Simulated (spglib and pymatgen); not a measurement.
Simulated powder pattern, Co Kα, λ = 1.79026 Å (kinematic, ideal powder, no thermal factors, no anomalous dispersion; the 14 strongest lines at most, above 1 %, up to 2θ = 90°):

```json
[
 {"2θ (°)": "12.27", "I/Imax (%)": "12"},
 {"2θ (°)": "13.27", "I/Imax (%)": "30"},
 {"2θ (°)": "29.50", "I/Imax (%)": "11"},
 {"2θ (°)": "32.01", "I/Imax (%)": "9.7"},
 {"2θ (°)": "34.05", "I/Imax (%)": "100"},
 {"2θ (°)": "39.18", "I/Imax (%)": "8.0"},
 {"2θ (°)": "40.22", "I/Imax (%)": "5.8"},
 {"2θ (°)": "42.54", "I/Imax (%)": "6.2"},
 {"2θ (°)": "48.59", "I/Imax (%)": "32"},
 {"2θ (°)": "49.24", "I/Imax (%)": "34"},
 {"2θ (°)": "61.22", "I/Imax (%)": "16"},
 {"2θ (°)": "71.68", "I/Imax (%)": "11"},
 {"2θ (°)": "81.29", "I/Imax (%)": "9.8"},
 {"2θ (°)": "82.29", "I/Imax (%)": "13"}
]
```

To which candidate does the pattern belong?
A) Ho(FeGe)6, Cmcm (No. 63), a = 8.1284 Å, b = 17.6895 Å, c = 5.1098 Å, α = β = γ = 90.00°
B) HoFeGe2, Cmcm (No. 63), a = 4.1224 Å, b = 16.5816 Å, c = 4.2052 Å, α = β = γ = 90.00°
C) Ho7FeI12, R-3, hexagonal axes (No. 148), a = b = 15.4928 Å, c = 10.7272 Å, α = β = 90.00°, γ = 120.00°
D) Ho2Fe17C3, R-3m, hexagonal axes (No. 166), a = b = 8.6346 Å, c = 12.4654 Å, α = β = 90.00°, γ = 120.00°

C, Ho7FeI12, R-3, hexagonal axes (No. 148), a = b = 15.4928 Å, c = 10.7272 Å, α = β = 90.00°, γ = 120.00°

Other candidates: HoFeGe2, DFT-relaxed, Materials Project mp-1080783; Ho2Fe17C3, DFT-relaxed, Materials Project mp-1190608; Ho(FeGe)6, DFT-relaxed, Materials Project mp-1193628.

Structure: Materials Project mp-567566, relaxed with DFT. Analysis: spglib and pymatgen, 0.01 Å.
